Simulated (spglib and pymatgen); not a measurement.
```cif
data_H4Cs2O8P2
_chemical_formula_sum 'Cs2 H4 P2 O8'
_space_group_name_H-M_alt 'P21/m'
_space_group_IT_number 11
_space_group_name_Hall '-P 2yb'
_cell_length_a 4.94896
_cell_length_b 6.58936
_cell_length_c 8.03896
_cell_angle_alpha 90.000
_cell_angle_beta 107.820
_cell_angle_gamma 90.000
loop_
_space_group_symop_operation_xyz
  'x, y, z'
  '-x, -y, -z'
  '-x, y+1/2, -z'
  'x, -y+1/2, z'
loop_
_atom_site_label
_atom_site_type_symbol
_atom_site_symmetry_multiplicity
_atom_site_Wyckoff_symbol
_atom_site_fract_x
_atom_site_fract_y
_atom_site_fract_z
_atom_site_occupancy
Cs1 Cs 2 e 0.05063 0.25000 0.26824 1
H1 H 2 e 0.17228 0.75000 0.34500 1
H2 H 2 b 0.50000 0.00000 0.00000 1
P1 P 2 e 0.46845 0.25000 0.77018 1
O1 O 2 e 0.61153 0.25000 0.61717 1
O2 O 2 e 0.14991 0.25000 0.68204 1
O3 O 4 f 0.42044 0.55551 0.11985 1
```

List the strongest reflections for Cu Kα1 radiation (λ = 1.54056 Å).

Simulated powder pattern, Cu Kα1, λ = 1.54056 Å (kinematic, ideal powder, no thermal factors, no anomalous dispersion; the 30 strongest lines at most, above 1 %, up to 2θ = 90°):

| 2θ (°) | I/Imax (%) | hkl |
|---|---|---|
| 17.75 | 21 | (011) |
| 18.82 | 8.7 | (100) |
| 23.19 | 6.6 | (110) |
| 23.21 | 100 | (-1 1 1) |
| 23.23 | 50 | (002) |
| 25.02 | 9.7 | (101) |
| 25.07 | 15 | (-1 0 2) |
| 27.04 | 36 | (020) |
| 28.50 | 52 | (111) |
| 33.15 | 20 | (120) |
| 34.39 | 7.5 | (102) |
| 35.94 | 34 | (022) |
| 37.13 | 22 | (-1 1 3) |
| 37.21 | 16 | (-1 2 2) |
| 37.78 | 13 | (013) |
| 38.17 | 11 | (200) |
| 38.21 | 9.4 | (-2 0 2) |
| 38.84 | 8.8 | (-2 1 1) |
| 40.64 | 9.1 | (210) |
| 45.54 | 9.5 | (-1 3 1) |
| 45.78 | 9.4 | (-2 1 3) |
| 47.40 | 7.0 | (220) |
| 47.44 | 11 | (113)+(-2 2 2) |
| 48.69 | 10.0 | (131) |
| 54.64 | 8.5 | (-1 3 3) |
| 55.49 | 7.0 | (024) |
| 55.76 | 6.1 | (040) |
| 58.99 | 6.3 | (222) |
| 59.11 | 6.4 | (-1 1 5) |
| 61.20 | 6.4 | (042) |

The structure is the DFT-relaxed one (GGA, GGA+U or r2SCAN) of Materials Project entry mp-1188838. Analysis: spglib and pymatgen, 0.01 Å.
